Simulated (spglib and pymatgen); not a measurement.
```cif
data_F18Hg3Rh3
_chemical_formula_sum 'Hg3 Rh3 F18'
_space_group_name_H-M_alt 'R-3 :H'
_space_group_IT_number 148
_space_group_name_Hall '-R 3'
_cell_length_a 5.11492
_cell_length_b 5.11492
_cell_length_c 14.66286
_cell_angle_alpha 90.000
_cell_angle_beta 90.000
_cell_angle_gamma 120.000
loop_
_atom_site_label
_atom_site_type_symbol
_atom_site_symmetry_multiplicity
_atom_site_Wyckoff_symbol
_atom_site_fract_x
_atom_site_fract_y
_atom_site_fract_z
_atom_site_occupancy
Hg1 Hg 3 b 0.00000 0.00000 0.50000 1
Rh1 Rh 3 a 0.00000 0.00000 0.00000 1
F1 F 18 f 0.34895 0.04609 0.25650 1
```

Q: Can this crystal be polar, piezoelectric or chiral, and how many independent tensor components has it?

A: 
| Quantity | Result |
|---|---|
| Point group | -3 |
| Centre of inversion | yes |
| Chiral (Sohncke) group | no |
| Spontaneous polarisation | forbidden |
| Dielectric tensor | 2 independent; non-zero ε11, ε22, ε33 |
| Piezoelectric tensor | all zero |
| Elastic tensor | 7 independent; non-zero C11, C12, C13, C14, C15, C22, C23, C24, C25, C33, C44, C46, C55, C56, C66 |

(Cartesian frame: a along x, b in the xy plane; Voigt indices.)

Structure: Materials Project mp-15639, relaxed with DFT. Analysis: spglib and pymatgen, 0.01 Å.
